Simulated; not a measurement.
**Stack of 1T-IrSe2 under 2H-NbSTe, shifted by a third of the diagonal in a perpendicular field**

Wanted: the out-of-plane response of the stack of 1T-IrSe2 under 2H-NbSTe, shifted by a third of the diagonal. A positive field points along +c.

Main program and level: unnamed code; plane-wave DFT, LDA, built-in PAW, in the first sound run; inputs show where later runs differ.

Most raw output is cut from this account.

## 1. Set-up

The cell holds 6 atoms: 2 Se, 1 Ir, 1 Te, 1 Nb and 1 S. Cell: a = 3.590 Å, b = 3.590 Å, c = 49.836 Å, α = 90.0°, β = 90.0°, γ = 120.0°. Regions: layer 1: 1T-IrSe2, 3 atoms (2 Se and 1 Ir); layer 2: 2H-NbSTe, 3 atoms (1 Te, 1 Nb and 1 S). Vacuum lies along c.

## 2. Relaxing the slab

The starting cell is a guess, so the in-plane lattice and the atoms are relaxed first, with the slab cut off from its images along the normal.

Contents of input.yaml:

```yaml
crystal:
  lattice:
    - [3.5903195, 0.0, 0.0]
    - [-1.79515975, 3.1093078947, 0.0]
    - [0.0, 0.0, 49.8361966959]
  atoms:
    - { symbol: Se, position: [0.6666666667, 0.3333333333, 0.4053278809] }
    - { symbol: Ir, position: [0.0, 0.0, 0.4334921734], spin: 1.0 }
    - { symbol: Se, position: [0.3333333333, 0.6666666667, 0.4616564657] }
    - { symbol: Te, position: [0.6666666667, 0.3333333333, 0.5258668231] }
    - { symbol: Nb, position: [0.3333333333, 0.6666666667, 0.5655046533], spin: 1.0 }
    - { symbol: S, position: [0.6666666667, 0.3333333333, 0.5946721191] }
  periodic: [true, true, false]
magnetization:
  spin_polarized: true
kpoints:
  mp_grid: { grid: [12, 12, 1] }
hamiltonian:
  xc: lda
scf:
  occupations: { method: fermi_dirac, width: 0.05 }
  convergence: { dr2_threshold: 1.0e-09 }
relax:
  f_tol: 0.004
  max_steps: 90
  cell: {}
output:
  write_potential: true
  write_density: true
  volumetric_format: npy
```

On the command line:

```sh
$ dft run input.yaml --threads 4 --pin off --max-ram 12288MiB --backend cpu --events-out ev --progress --plain --runs-dir out
```

Elapsed: 3 min, on 4 threads of Intel Xeon 6975P-C (Granite Rapids), shared host; peak memory 1.5 GiB; 11 min of CPU time.

Step by step:

```tsv
step	energy less that of the first step (eV)	largest force component (eV/Å)	volume (Å³)
1	0.0000	1.3918	556.34
2	-0.1474	1.4850	542.92
3	-0.2985	0.2617	540.64
4	-0.3365	0.1527	540.89
5	-0.3418	0.0458	545.80
6	-0.3420	0.0187	546.93
7	-0.3421	0.0097	546.56
8	-0.3421	0.0035	546.56
9*	-0.3417	0.0035	546.56
```

Relaxation steps marked * repeat the geometry before them on a plane-wave basis chosen anew for their cell, so energy and pressure can jump there.

The run keeps the 6 symmetry operations that it works with, so distortions that break them were not tested.

```tsv
cell as run	before	after	change
a (Å)	3.590	3.559	-0.9 %
b (Å)	3.590	3.559	-0.9 %
```

The atoms that moved most (Å, along periodic axes as changes of fractional coordinates times the final cell, across vacuum about the mean position):

```tsv
atom	dx	dy	dz	length
S6	0.000	0.000	-0.444	0.444
Se1	0.000	0.000	0.385	0.385
Ir2	0.000	0.000	0.352	0.352
Nb5	0.000	0.000	-0.312	0.312
Se3	0.000	0.000	0.255	0.255
Te4	0.000	0.000	-0.236	0.236
```

Final coordinates:

```xyz
6
Lattice="3.5586 0.0000 0.0000 -1.7793 3.0819 0.0000 0.0000 0.0000 49.8362" Properties=species:S:1:pos:R:3
Se    1.7793    1.0273   20.5850
Ir    0.0000    0.0000   21.9559
Se    0.0000    2.0546   23.2620
Te    1.7793    1.0273   25.9709
Nb    0.0000    2.0546   27.8703
S     1.7793    1.0273   29.1926
```

This step gave:

```yaml
energy_at_zero_smearing: -34571.9243 eV
```

The lattice constant a goes from 3.590 to 3.559 Å.

## 3. Atoms held, field 0, start network

A sawtooth potential applies the field, turning back in the middle of the vacuum. With the dipole correction the typed value is the field outside the slab. The induced dipole is small, so the SCF threshold is tight.

The cell differs from the one that the last finished run ended in (c 49.836 → 26.608 Å).

Contents of input.yaml:

```yaml
crystal:
  lattice:
    - [3.5586288892, 0.0, 0.0]
    - [-1.7793144446, 3.0818630207, 0.0]
    - [0.0, 0.0, 26.6076021534]
  atoms:
    - { symbol: Se, position: [0.6666666667, 0.3333333333, 0.3382491947] }
    - { symbol: Ir, position: [0.0, 0.0, 0.3897739534] }
    - { symbol: Se, position: [0.3333333333, 0.6666666667, 0.4388593875] }
    - { symbol: Te, position: [0.6666666667, 0.3333333333, 0.5406707825] }
    - { symbol: Nb, position: [0.3333333333, 0.6666666667, 0.6120560468] }
    - { symbol: S, position: [0.6666666667, 0.3333333333, 0.6617508053] }
kpoints:
  mp_grid: { grid: [18, 18, 1] }
  band_path:
    path: [[0, 0, 0], [0.5, 0, 0], [0.33333333, 0.33333333, 0], [0, 0, 0]]
    npoints: 16
hamiltonian:
  xc: lda
scf:
  occupations: { method: fermi_dirac, width: 0.02585 }
  convergence: { dr2_threshold: 1.0e-10 }
efield:
  axis: 3
  dipole_correction: true
  ramp_position: 0.97
  ramp_width: 0.06
  amplitude: 0
output:
  dos: { projected: true, e_range: [-6, 5] }
  bader: true
  write_potential: true
  write_density: true
  volumetric_format: npy
  elf: true
```

Elapsed: 27 s, on 4 threads; peak memory 1.1 GiB.

This step gave:

| Quantity | Value |
| --- | --- |
| energy at zero smearing | -34571.9193 eV |
| work function, upper face | 5.706 eV |
| work function, lower face | 5.542 eV |
| dipole along the normal | -0.009928 e·Å |
| step between the vacuum levels | 0.1638 eV |

Running mean over a fixed 2.5 Å (it still follows the layers) of the planar mean; the ramp of the sawtooth is left out. The electron's electrostatic potential energy less the Fermi level by z:

```tsv
z (Å)	electron's electrostatic potential energy less the Fermi level (eV)
4	5.54
5	5.54
6	5.50
7	4.80
8	1.44
9	-4.08
10	-8.59
11	-8.14
12	-2.80
13	-0.446
14	-0.724
15	-4.70
16	-8.70
17	-8.89
18	-2.10
19	3.20
20	5.56
21	5.70
22	5.71
23	5.71
```

The density of states has structure finer than the step of the table below, so its rows give means over 0.25 eV, whole bins alone (the curve runs from -6 to 1.99 eV). Peaks (eV: height): -5.390: 15.9, -4.700: 11.4, -3.850: 13.9, -3.790: 12.4, -3.600: 12.5, -1.260: 16.2, -0.100: 11.4.

The density of states by energy, zero at the Fermi level; means over each step:

```tsv
energy (eV)	density of states (states/eV a cell)
-5.75	2.39
-5.50	5.22
-5.25	3.69
-5.00	5.21
-4.75	6.95
-4.50	5.76
-4.25	3.15
-4.00	3.20
-3.75	8.44
-3.50	5.61
-3.25	3.84
-3.00	6.57
-2.75	3.59
-2.50	2.87
-2.25	3.93
-2.00	2.57
-1.75	5.03
-1.50	6.71
-1.25	7.14
-1.00	5.95
-0.75	3.29
-0.50	3.09
-0.25	4.42
0.00	7.62
0.25	2.02
0.50	1.64
0.75	0.492
1.00	0.346
1.25	0.189
1.50	0.649
1.75	3.39
```

Projected DOS per atom over height of the atomic layer and energy from the Fermi level. Layers: Se Ir Se Te Nb S from below.

Ten even steps from '_' (0.00 states/eV) to '@' (2.69 states/eV), each cell a mean:
```
....__..++__
________..__
____________
____________
......__..__
--==--..@@::
::==::__..__
::==::....__
..**..**==..
::@@..**--::
..##..::..__
::::::::....
..--..::__..
::==..::--##
..::....--++
::==::--==##
::--::::::::
----::..::==
--**--::--++
::++--..____
==++++::____
..::--______
```
Columns: height of the atomic layer (Å) from 9 to 17.6 (not evenly spaced); rows upwards: energy from the Fermi level (eV) from -5.96 to 1.96.

Electronic bands along the path, in eV, zero at the Fermi level:

```tsv
point	band 39	band 40	band 41	band 42	band 43	band 44	band 45	band 46
Γ	-0.71	-0.22	-0.22	0.17	1.22	2.77	2.77	3.15
halfway	-1.06	-0.87	-0.08	0.07	0.29	1.83	2.32	2.60
M	-1.36	-1.20	-1.07	-0.84	-0.16	2.12	2.25	3.11
halfway	-1.67	-1.35	-0.84	-0.42	0.03	1.73	2.22	2.62
K	-1.83	-1.59	-0.30	-0.30	0.12	1.30	2.15	2.27
halfway	-1.34	-1.00	-0.19	0.02	0.30	1.74	2.04	2.38
Γ	-0.71	-0.22	-0.22	0.17	1.22	2.77	2.77	3.15
```

Valence density in the ca plane at fractional y = 0.333, with atoms of Se and Te and S within 0.2 Å of it. It is the smooth field of the valence electrons, not physical close to the nuclei.

Values in e/Å³, 5 rows by 16 columns, each cell a mean:
```
 2  0  0  0  0  2  1  0  1  1  0  0  0  0  0  0
15  0  0  0  1 11  2  0  1  1  0  0  0  0  0  0
 2  0  0  0  0  3  1  0  1  1  0  0  0  0  0  0
 0  1  0  0  0  0  0  0  0  0  0  0  0  0  0  0
 0  1  1  0  0  0  0  0  0  0  0  0  0  0  0  0
```
Columns run along c (16.0 Å, from fractional 0.34 to 0.94 of the cell), rows up along a (3.6 Å). Atoms in or near the plane, at fractional coordinates: Se at (0.34, 0.67), Te at (0.54, 0.67), S at (0.66, 0.67).

ELF in the ca plane at fractional y = 0.333, with atoms of Se and Te and S within 0.2 Å of it. It is the smooth field of the valence electrons, not physical close to the nuclei.

Ten even steps from '0' (0.00) to '9' (0.92), each cell a mean:
```
46888775322333213665556412588987531000000000
78997677411110026642135424786799852100000000
89995147410000037620014424750299963100000000
79996357410000037630024424763499863100000000
68998776321221115654355423788999742000000000
24667664323455312565665311367876310000000000
00112333333677631123442112122321000000000000
00001223333677631012321122111110000000000000
02344543333566521355564211235553100000000000
```
Columns run along c (16.0 Å, from fractional 0.28 to 0.88 of the cell), rows up along a (3.6 Å). Atoms in or near the plane, at fractional coordinates: Se at (0.34, 0.67), Te at (0.54, 0.67), S at (0.66, 0.67).

Electrostatic potential energy in the ca plane at fractional y = 0.333, with atoms of Se and Te and S within 0.2 Å of it. With pseudopotentials it is smooth inside the atoms' cores, unlike the true potential.

Values in eV, 5 rows by 16 columns, each cell a mean:
```
  7   7   7  -6 -12   2   4   5  -2  -9  -6   1 -12  -5   7   8
  7   7   6 -10 -11   0   6   6  -6   7  -7   1 -21 -14   7   8
  7   7   7  -7 -13   2   4   5  -2  -8  -6   1 -13  -6   7   8
  7   7   7   5   2  -3  -2   2   5   1   1  -5   1   6   7   8
  7   7   7   5   2  -4  -2   2   5   2   1  -6   1   6   7   8
```
Columns run along c (16.0 Å, from fractional 0.19 to 0.79 of the cell; values clipped at the 3rd and 97th percentile), rows up along a (3.6 Å). Atoms in or near the plane, at fractional coordinates: Se at (0.34, 0.67), Te at (0.54, 0.67), S at (0.66, 0.67).

The work function of the upper face is 5.71 eV.

## 4. Single point, field 0.1 V/Å

Edit input.yaml of step 3 so:

```diff
@@ -25,8 +25,6 @@
   dipole_correction: true
-  ramp_position: 0.97
-  ramp_width: 0.06
-  amplitude: 0
+  ramp_position: 0.953
+  ramp_width: 0.0883
+  amplitude: 0.1
 output:
-  dos: { projected: true, e_range: [-6, 5] }
-  bader: true
   write_potential: true
@@ -34,2 +32 @@
   volumetric_format: npy
-  elf: true
```

Elapsed: 19 s, on 4 threads; peak memory 1 GiB.

The dipole is 0.0554 e·Å, 0.0654 e·Å from its value without field.

## 5. Single point, field -0.1 V/Å

Edit input.yaml of step 4 so:

```diff
@@ -27,3 +27,3 @@
   ramp_width: 0.0883
-  amplitude: 0.1
+  amplitude: -0.1
 output:
```

Run time: 18 s. Hardware: 4 threads; peak memory 1.1 GiB.

The dipole is -0.0752 e·Å, -0.0653 e·Å from its value without field.

## 6. Atoms held, field 0.2 V/Å

Edit input.yaml of step 5 so:

```diff
@@ -27,3 +27,3 @@
   ramp_width: 0.0883
-  amplitude: -0.1
+  amplitude: 0.2
 output:
```

Elapsed: 18 s, on 4 threads; peak memory 1 GiB.

The dipole is 0.121 e·Å, 0.131 e·Å from its value without field.

## 7. Atoms held, field -0.2 V/Å

Edit input.yaml of step 6 so:

```diff
@@ -27,3 +27,3 @@
   ramp_width: 0.0883
-  amplitude: 0.2
+  amplitude: -0.2
 output:
```

Elapsed: 17 s, on 4 threads; peak memory 1 GiB.

The dipole is -0.141 e·Å, -0.131 e·Å from its value without field.

## 8. Atoms held, field 0.35 V/Å

Edit input.yaml of step 7 so:

```diff
@@ -25,6 +25,8 @@
   dipole_correction: true
-  ramp_position: 0.953
-  ramp_width: 0.0883
-  amplitude: -0.2
+  ramp_position: 0.931
+  ramp_width: 0.1323
+  amplitude: 0.35
 output:
+  dos: { projected: true, e_range: [-6, 5] }
+  bader: true
   write_potential: true
@@ -32 +34,2 @@
   volumetric_format: npy
+  elf: true
```

Elapsed: 27 s, on 4 threads; peak memory 1.1 GiB; 1.8 min of CPU time.

The dipole is 0.219 e·Å, 0.229 e·Å from its value without field.

## 9. Response, atoms held

This step: plane-wave DFT, LDA, built-in PAW; response to a field along the normal, atoms held.

The dipoles give the slope, and the difference of two potentials shows where the field is screened.

This step gave:

```
equivalent conductor thickness p/(ε₀AE) : 10.78 Å
distance between the outer atoms        : 8.608 Å
```

The dipole of the cell by applied field:

```tsv
applied field (V/Å)	dipole of the cell (e·Å)
-0.200	-0.141
-0.100	-0.0752
0.000	-0.00993
0.100	0.0554
0.200	0.121
0.350	0.219
```

Local field over the applied field, running mean. From the potentials at -0.1 and 0.1 V/Å; running mean over 2.5 Å. Table of local field over applied field by z:

```tsv
z (Å)	local field over applied field
5	0.994
6	0.956
7	0.774
8	0.439
9	0.138
10	0.0243
11	-9.2e-5
12	-0.0110
13	-0.0140
14	-0.0101
15	-0.00383
16	0.0108
17	0.0641
18	0.295
19	0.651
20	0.920
21	0.991
22	0.999
```

Electrons, planar mean, per unit field. The induced electron density by z:

```tsv
z (Å)	induced electron density (e/Å³ per V/Å)
4.5	8.5e-6
5.0	2.6e-5
5.5	7.5e-5
6.0	2.1e-4
6.5	5.6e-4
7.0	0.00136
7.5	0.00266
8.0	0.00338
8.5	0.00155
9.0	7.1e-4
9.5	5.8e-4
10.0	-5.1e-4
10.5	4.6e-4
11.0	1.0e-5
11.5	1.7e-4
12.0	2.5e-5
12.5	-3.6e-5
13.0	3.5e-6
13.5	-3.4e-5
14.0	-7.9e-5
14.5	1.1e-5
15.0	6.9e-5
15.5	-1.5e-4
16.0	-2.3e-4
16.5	-5.9e-5
17.0	-7.4e-5
17.5	-7.1e-4
18.0	-0.00208
18.5	-0.00373
19.0	-0.00252
19.5	-0.00109
20.0	-3.8e-4
20.5	-1.2e-4
21.0	-3.4e-5
21.5	-9.4e-6
22.0	-2.5e-6
```

By hand: between -0.1 and 0.1 V/Å the dipole changes by 0.1307 e·Å, a slope of 0.6534 e·Å²/V. A perfect conductor of thickness t has p = ε₀AEt, so t = 180.95 × 0.6534 / 10.967 = 10.78 Å (e/ε₀ = 180.95 V·Å, A in Å²).

The induced dipole is that of a conductor 10.78 Å thick.

## 10. A changed input: scf.algorithm = "direct_min" and hamiltonian.xc = "rpbe"

This step: plane-wave DFT, LDA, built-in PAW, but for the change named below.

A run with a changed input: it repeats the earlier run at 0.1 V/Å with scf.algorithm to direct_min and hamiltonian.xc from lda to rpbe.

Edit input.yaml of step 8 so:

```diff
@@ -18,3 +18,3 @@
 hamiltonian:
-  xc: lda
+  xc: rpbe
 scf:
@@ -22,2 +22,3 @@
   convergence: { dr2_threshold: 1.0e-10 }
+  algorithm: direct_min
 efield:
@@ -25,8 +26,6 @@
   dipole_correction: true
-  ramp_position: 0.931
-  ramp_width: 0.1323
-  amplitude: 0.35
+  ramp_position: 0.953
+  ramp_width: 0.0883
+  amplitude: 0.1
 output:
-  dos: { projected: true, e_range: [-6, 5] }
-  bader: true
   write_potential: true
@@ -34,2 +33 @@
   volumetric_format: npy
-  elf: true
```

Run time: 69 s. Hardware: 4 threads; peak memory 1.4 GiB.

Numbers from this step:

- energy at zero smearing: -35354.9517 eV
- dipole along the normal: 0.05525 e·Å

The electronic bands at the labelled points (eV, zero at the Fermi level):

```tsv
point	band 39	band 40	band 41	band 42	band 43	band 44	band 45	band 46
Γ	-0.74	-0.22	-0.22	0.19	1.22	2.76	2.76	3.14
halfway	-1.09	-0.88	-0.09	0.08	0.29	1.90	2.33	2.64
M	-1.36	-1.22	-1.07	-0.89	-0.17	2.12	2.27	3.17
halfway	-1.68	-1.38	-0.86	-0.43	0.04	1.76	2.29	2.64
K	-1.84	-1.63	-0.32	-0.31	0.12	1.33	2.25	2.34
halfway	-1.36	-1.02	-0.19	0.03	0.29	1.78	2.12	2.41
Γ	-0.74	-0.22	-0.22	0.19	1.22	2.76	2.76	3.14
```

```tsv
quantity	this run	earlier run	difference
dipole along the normal (e·Å)	0.05525	0.05544	-1.9e-4
```

The dipole moves by under 0.5 % or 5e-5 e·Å. The run took 13 SCF cycles against 17.

Of the bands kept, 3 cross the Fermi level on this path.

## 11. Results

- gap without field: none
- work function, upper face: 5.71 eV
- step between the vacuum levels: 0.164 eV
- equivalent conductor thickness, atoms held: 10.8 Å

What this shows: The induced dipole equals that of a perfect conductor 10.78 Å thick, while the outer atoms lie 8.61 Å apart. The two faces differ: the vacuum level above lies 0.16 eV higher than the one below. There is no gap over 0.03 eV, with or without the field. The first relaxation ran with spin and lost its moment, and the later runs have none; other magnetic states were not tried. Spin-orbit coupling is left out, which matters for the bands of elements this heavy.

[Logs are printed without paths, hosts, clocks, repeated set-up lines and the standing remarks that a program may print on its own settings, such as how far it seeks lower states.]

[Hosts, paths, dates, database ids (printed as entryN), source tags and the programs' standing remarks are cut or masked in the printed files.]

[Maps of the electrostatic potential energy from the program leave out the sawtooth potential of an applied field or a dipole correction, so their vacuum need not be flat; planar profiles and work functions include it.]

[The density of states shown here was stored with 400 of the rows of the run's finer table, so its peaks can read low, often by over a quarter, or be missed, and its means over a window can be off by a tenth or more.]
